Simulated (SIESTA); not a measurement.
Band structure of Li₃Tl (Fm-3m, 4 atoms in the cell).

```
Li3Tl
1.0
    0.00000     3.30794     3.30794
    3.30794     0.00000     3.30794
    3.30794     3.30794     0.00000
Li Tl
3 1
Direct
  0.75000   0.75000   0.75000
  0.25000   0.25000   0.25000
  0.50000   0.50000   0.50000
  0.00000   0.00000   0.00000
```

Method of the run: GGA PBEsol, numerical atomic orbitals DZP, PseudoDojo PBEsol standard norm-conserving potentials (rewritten from UPF to PSML) in SIESTA.

Settings: XC.functional = GGA; XC.authors = PBEsol; potentials = PseudoDojo PBEsol standard; PAO.BasisSize = DZP; PAO.EnergyShift = 0.01 Ry; MeshCutoff = 300 Ry; kgrid.MonkhorstPack = 6 6 6; OccupationFunction = FD; ElectronicTemperature = 0.1 eV; PAO.Polarization.NonPerturbative = true; MaxSCFIterations = 150; SCF.Mixer.Method = Pulay; SCF.Mixer.Weight = 0.1; SCF.Mixer.History = 6.

The starting cell comes from a database of computed structures (which also holds hypothetical and non-ambient phases and stackings), without a prior relaxation at this level. Spin-orbit coupling is off. Values carry the incompleteness of an atom-centred basis.

Levels in eV from the Fermi level, bands 9 to 14:
```json
[
 {"point": "Γ", "9": "-7.56", "10": "2.27", "11": "2.27", "12": "2.27", "13": "3.81", "14": "3.86"},
 {"point": "X", "9": "-6.10", "10": "-2.25", "11": "-0.82", "12": "-0.82", "13": "1.62", "14": "3.99"},
 {"point": "W", "9": "-6.10", "10": "-1.66", "11": "-1.66", "12": "-1.32", "13": "3.90", "14": "5.32"},
 {"point": "K", "9": "-6.15", "10": "-1.93", "11": "-1.81", "12": "-0.35", "13": "2.54", "14": "5.46"},
 {"point": "L", "9": "-6.53", "10": "-2.84", "11": "1.33", "12": "1.33", "13": "2.95", "14": "2.95"},
 {"point": "U", "9": "-6.15", "10": "-1.93", "11": "-1.81", "12": "-0.35", "13": "2.54", "14": "5.46"}
]
```

Bands cross the Fermi level along this path, so the cell is metallic at this level.

Higher empty bands are left out: an atom-centred basis made for the valence describes them poorly.
